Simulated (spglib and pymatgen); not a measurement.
Space group I4/mmm (No. 139); a = 8.709 Å, b = 8.709 Å, c = 4.992 Å, α = 90.00°, β = 90.00°, γ = 90.00°

```tsv
atom	site	symmetry	x	y	z
Y	2a	4/mmm	0.0000	0.0000	0.0000
Al	8i	m2m.	0.0000	0.3419	0.0000
Al	8j	m2m.	0.0000	0.2223	0.5000
Fe	8f	..2/m	0.2500	0.2500	0.2500
```

List the strongest reflections for neutron radiation (λ = 1.5401 Å).

Simulated powder pattern, neutron, λ = 1.5401 Å (kinematic, ideal powder, no thermal factors, coherent scattering alone; the 30 strongest lines at most, above 1 %, up to 2θ = 90°):

```
2θ (°)  I/Imax (%)    hkl
------  ----------  -----
20.37           50  (200)
28.97           28  (220)
29.05          6.5  (211)
32.47          4.6  (310)
35.74           17  (301)
41.43           72  (400)
41.48           38  (321)
41.66          100  (202)
46.59           49  (420)
46.80           77  (222)
49.21          4.4  (312)
55.98          5.9  (402)
58.12          4.8  (332)
60.03           24  (440)
60.20           59  (422)
62.07          4.4  (530)
64.47          6.3  (303)
68.01           28  (620)
68.05          6.0  (611)
68.38           17  (323)
71.99           14  (442)
73.86          7.0  (532)
75.60           25  (631)
75.72           62  (602)
76.20           21  (004)
79.23           10  (640)
79.39           39  (622)
79.86          9.7  (204)
82.90          4.5  (721)
83.48           10  (224)
```

Coordinates from mp-4656 of the Materials Project (computed, not measured). Worked out with spglib and pymatgen to 0.01 Å.
